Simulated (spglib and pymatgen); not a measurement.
Space group Pnma (No. 62); a = 9.726 Å, b = 2.953 Å, c = 4.748 Å, α = 90.00°, β = 90.00°, γ = 90.00°

```tsv
atom	site	symmetry	x	y	z
Li	4c	.m.	0.0107	0.7500	0.2287
Ru	4c	.m.	0.2443	0.2500	0.0384
N	4c	.m.	0.3645	0.2500	0.3612
```

### Question
How many optical modes are there at Γ, of which symmetry, and which show in IR and Raman spectra?

### Answer
Point group mmm, 12 atoms in the primitive cell, 36 modes. Γ = 6Ag + 3B1g + 6B2g + 3B3g + 3Au + 6B1u + 3B2u + 6B3u. Acoustic: B1u + B2u + B3u. IR active: 5B1u + 2B2u + 5B3u. Raman active: 6Ag + 3B1g + 6B2g + 3B3g. Silent: 3Au. (Labels as in phonopy's character tables, standard setting.)

Structure: Materials Project mp-1029251, relaxed with DFT. By spglib and pymatgen, symprec 0.01 Å.
